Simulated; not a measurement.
How far to go with the plane-wave cutoff: Al₂Os (I4mm, 3 atoms in the cell)

```yaml
crystal:
  lattice:
    - [-1.57293, 1.57293, 4.13882]
    - [1.57293, -1.57293, 4.13882]
    - [1.57293, 1.57293, -4.13882]
  atoms:
    - { symbol: Al, position: [0.34471, 0.34471, 0.00000] }
    - { symbol: Al, position: [0.66133, 0.66133, 0.00000] }
    - { symbol: Os, position: [0.00000, 0.00000, 0.00000] }
```

Method: LDA (PW92), default PAW files made with PBE (plane waves).

Base settings: basis.ecutwfc = 420 eV; kpoints.mp_grid.grid = 11 11 11; hamiltonian.xc = lda; hamiltonian.pseudopotentials = {kind: paw} (the program's default PAW files); scf.occupations.method = fermi_dirac; scf.occupations.width = 0.05 eV.

The second cell is the first with its lattice scaled by 0.98.

The mesh stays at the base's, so the ladder's end is converged at best in this setting alone.

The first pressure column holds the program's estimate of the finite-basis (Pulay) stress, which hides part of the cutoff error; the other is without it.

Only quantities that move along the ladder and can be compared are tabulated.

The count of work is k-points × plane waves × bands × iterations; it is no time. 

The starting cell comes from a database of computed structures (which also holds hypothetical and non-ambient phases and stackings), without a prior relaxation at this level. Its lattice was rescaled by up to half a per cent. One atom was moved a little off its site on purpose.

| basis.ecutwfc | free energy less the last step's (meV/atom) | energy of the compressed cell less the first (meV/atom) | pressure (GPa) | pressure without the Pulay estimate (GPa) | largest difference of a force vector from the last step's (eV/Å) | count of work / last |
|---|---|---|---|---|---|---|
| 145 eV | 13670.49 | 16.71 | 6.55 | -449.40 | 0.441 | 0.074 |
| 170 eV | 6427.57 | 79.69 | 1.64 | -260.03 | 0.265 | 0.091 |
| 190 eV | 3478.99 | 14.92 | -3.66 | -163.04 | 0.199 | 0.096 |
| 210 eV | 1878.86 | 0.92 | -4.95 | -100.79 | 0.348 | 0.11 |
| 230 eV | 996.80 | 16.59 | -3.24 | -60.92 | 0.216 | 0.12 |
| 250 eV | 512.73 | 26.07 | -1.45 | -35.82 | 0.063 | 0.14 |
| 295 eV | 94.92 | 29.44 | -0.84 | -9.91 | 0.018 | 0.16 |
| 335 eV | 16.93 | 25.88 | -1.59 | -3.50 | 0.006 | 0.19 |
| 380 eV | 2.92 | 24.93 | -1.74 | -2.02 | 0.002 | 0.22 |
| 420 eV | 1.10 | 24.90 | -1.74 | -1.80 | 0.001 | 0.26 |
| 460 eV | 0.64 | 24.89 | -1.74 | -1.77 | 0.001 | 0.30 |
| 505 eV | 0.40 | 24.87 | -1.75 | -1.76 | 0.000 | 0.35 |
| 565 eV | 0.23 | 24.85 | -1.75 | -1.76 | 0.000 | 0.42 |
| 630 eV | 0.14 | 24.83 | -1.75 | -1.76 | 0.000 | 0.50 |
| 735 eV | 0.08 | 24.83 | -1.75 | -1.76 | 0.000 | 0.61 |
| 840 eV | 0.03 | 24.83 | -1.75 | -1.76 | 0.000 | 0.77 |
| 1010 eV | 0.00 | 24.83 | -1.75 | -1.76 | 0.000 | 1.0 |

Coarsest basis.ecutwfc that holds the forces within 0.01 eV/Å of the last step, with all finer ones: 335 eV, at 0.19 of the last step's count of work; the step before is off by 0.018 eV/Å.

Coarsest basis.ecutwfc that holds the free energy within 1 meV/atom of the last step, with all finer ones: 460 eV, at 0.30 of the last step's count of work; the step before is off by 1.1 meV/atom.

Coarsest basis.ecutwfc that holds the energy of the compressed cell less the first within 2 meV/atom of the last step, with all finer ones: 335 eV, at 0.19 of the last step's count of work; the step before is off by 4.6 meV/atom.

The energy difference between the two cells stays within 1 meV/atom of the last step's from 380 eV on, the total only from 460 eV on: much of the error is common to both cells and cancels.

At the lowest cutoff the pressure without the Pulay estimate lies 448 GPa under the last step's, the usual sign of Pulay stress in an incomplete plane-wave basis.

Keys are those of the program.
